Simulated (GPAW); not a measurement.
## Input and output of a self-consistent single point for IrRu (P1, 2 atoms in the cell) (GPAW)

Level of theory: PBEsol, GPAW PAW datasets PBEsol (made by gpaw-setup) (plane waves; GPAW).

This input was run:

```python
from ase import Atoms
from ase.units import GPa
from gpaw import GPAW, PW, FermiDirac

atoms = Atoms(['Ru', 'Ir'],
              cell=[[2.724910, 0.000000, 0.000000],
                    [-1.362455, 2.359841, 0.000000],
                    [0.000000, 0.000000, 4.330700]],
              scaled_positions=[[0.642657, 0.337239, 0.004315],
                                [0.024010, -0.003906, 0.495685]],
              pbc=True)

calc = GPAW(mode=PW(550),
            xc='PBEsol',
            kpts={'size': (11, 11, 6), 'gamma': True},
            occupations=FermiDirac(0.136),
            nbands=-10,
            convergence={'density': 1e-05},
            symmetry={'symmorphic': False, 'tolerance': 0.0005},
            maxiter=150,
            txt='-')

atoms.calc = calc

energy = atoms.get_potential_energy()
print('Energy (eV):', round(energy, 6))
forces = atoms.get_forces()
print('Forces (eV/Ang):')
print(forces.round(5))
stress = atoms.get_stress()
print('Stress (GPa, Voigt):', (stress / GPa).round(4))
```

Output, abridged:

```
Input parameters:
  convergence: {density: 1e-05}
  kpts: {gamma: True,
         size: (11, 11, 6)}
  maxiter: 150
  mode: {ecut: 550.0,
         name: pw}
  nbands: -10
  occupations: {fixmagmom: False,
                name: fermi-dirac,
                width: 0.136}
  symmetry: {symmorphic: False,
             tolerance: 0.0005}
  xc: PBEsol

species:
  Ru:
    name: Ruthenium
    Z: 44.0
    valence: 16
    core: 28
    charge: 0.0
    file: Ru.PBEsol.gz

    # Using partial waves for Ru as LCAO basis

  Ir:
    name: Iridium
    Z: 77.0
    valence: 15
    core: 62
    charge: 0.0
    file: Ir.PBEsol.gz

    # Using partial waves for Ir as LCAO basis

Reference energy: -607529.920567  # eV

Spin-paired calculation

Convergence criteria:
 Maximum [total energy] change in last 3 cyles: 0.0005 eV / valence electron
 Maximum integral of absolute [dens]ity change: 1e-05 electrons / valence electron
 Maximum integral of absolute [eigenst]ate change: 4e-08 eV^2 / valence electron
 Maximum number of scf [iter]ations: 150

Symmetries present (total): 1
Symmetries with fractional translations: 0
726 k-points: 11 x 11 x 6 Monkhorst-Pack grid + [0.000000,0.000000,1/12]
364 k-points in the irreducible part of the Brillouin zone
       k-points in crystal coordinates                weights
   0:     0.00000000    0.00000000    0.00000000          1/726
   1:     0.00000000    0.00000000    0.16666667          2/726
   2:     0.00000000    0.00000000    0.33333333          2/726
   [... 7 lines left out ...]
          ...
 363:     0.45454545    0.45454545    0.50000000          2/726

Wave functions: Plane wave expansion
  Cutoff energy: 550.000 eV
  Number of coefficients (min, max): 803, 829
  Pulay-stress correction: 0.000000 eV/Ang^3 (de/decut=0.000000)

Occupation numbers: Fermi-Dirac:
  width: 0.1360  # eV

Eigensolver

Densities:
  Coarse grid: 15*15*24 grid
  Fine grid: 30*30*48 grid
  Total Charge: 0.000000

Density mixing:
  Method: separate
  Backend: pulay
  Linear mixing parameter: 0.05
  old densities: 5
  Damping of long wavelength oscillations: 50

Hamiltonian:
  XC and Coulomb potentials evaluated on a 30*30*48 grid
  External potential:
    NoExternalPotential

XC parameters: PBEsol with 2 nearest neighbor stencil

Number of atoms: 2
Number of atomic orbitals: 25
Number of bands in calculation: 25
Number of valence electrons: 31
Bands to converge: occupied

Density initialized from atomic densities
  25 bands from LCAO basis set

Atomic positions and initial magnetic moments

Positions:
   0 Ru     1.291710    0.795830    0.018687    ( 0.0000,  0.0000,  0.0000)
   1 Ir     0.070747   -0.009218    2.146663    ( 0.0000,  0.0000,  0.0000)

Unit cell:
           periodic     x           y           z      points  spacing
  1. axis:    yes    2.724910    0.000000    0.000000    15     0.1573
  2. axis:    yes   -1.362455    2.359841    0.000000    15     0.1573
  3. axis:    yes    0.000000    0.000000    4.330700    24     0.1804

  Lengths:   2.724910   2.724910   4.330700
  Angles:   90.000000  90.000000 120.000003

Effective grid spacing dv^(1/3) = 0.1728

     iter     time        total  log10-change:
                         energy   eigst   dens
iter:   1 --:--:--   -22.024687
iter:   2 --:--:--   -21.518596   -1.51  -1.35
iter:   3 --:--:--   -21.109227   -2.38  -1.40
iter:   4 --:--:--   -20.747604   -2.11  -1.49
iter:   5 --:--:--   -20.806870   -2.07  -1.81
iter:   6 --:--:--   -20.730635   -2.47  -1.95
iter:   7 --:--:--   -20.725135   -3.59  -2.59
iter:   8 --:--:--   -20.725181c  -4.96  -3.12
iter:   9 --:--:--   -20.724847c  -5.18  -3.08
iter:  10 --:--:--   -20.724862c  -5.09  -3.26
iter:  11 --:--:--   -20.724842c  -5.74  -3.66
iter:  12 --:--:--   -20.724861c  -7.20  -3.89
iter:  13 --:--:--   -20.724854c  -6.46  -3.93
iter:  14 --:--:--   -20.724860c  -7.20  -3.87
iter:  15 --:--:--   -20.724865c  -7.37  -3.89
iter:  16 --:--:--   -20.724858c  -7.38  -3.92
iter:  17 --:--:--   -20.724850c  -6.48  -3.94
iter:  18 --:--:--   -20.724853c  -7.00  -4.34
iter:  19 --:--:--   -20.724852c  -8.83c -4.94
iter:  20 --:--:--   -20.724850c  -9.38c -5.09c

Converged after 20 iterations.

Dipole moment: (1.659033, -1.604012, -0.513707) |e|*Ang

Energy contributions relative to reference atoms: (reference = -607529.920567)

Kinetic:         -2.666852
Potential:       -1.000348
External:        +0.000000
XC:             -16.551893
Entropy (-ST):   -0.110166
Local:           -0.450675
SIC:             +0.000000
--------------------------
Free energy:    -20.779933
Extrapolated:   -20.724850

Showing only first 2 kpts
 Kpt  Band  Eigenvalues  Occupancy
  0    13     11.74961    2.00000
  0    14     11.94367    2.00000
  0    15     12.52321    1.99998
  0    16     14.26361    0.44268

  1    13     11.59275    2.00000
  1    14     12.17983    2.00000
  1    15     12.90617    1.99967
  1    16     13.30037    1.99411

Fermi level: 14.09254

No gap
No difference between direct/indirect transitions
Energy (eV): -20.72485

Forces in eV/Ang:
  0 Ru    0.99242   -0.18741   -0.46583
  1 Ir   -0.99207    0.18749    0.46603

Stress tensor:
     0.039000    -0.009236     0.006075
    -0.009236     0.038726    -0.000016
     0.006075    -0.000016     0.023977
Stress (GPa, Voigt): [ 6.2485e+00  6.2046e+00  3.8416e+00 -2.6000e-03  9.7340e-01 -1.4797e+00]
```

The run converged in 20 iterations. GPAW prints stress with tension positive.

The starting cell comes from a database of computed structures (which also holds hypothetical and non-ambient phases and stackings), without a prior relaxation at this level. Its atoms were displaced at random from the sites of space group no. 187. Spin-orbit coupling is off. Spin polarisation is off. With a pressure of about -5 GPa the cell is away from its equilibrium volume at this level. Forces in this geometry exceed 1 eV/Å.

Cost on one core of a shared machine: roughly 5 min.
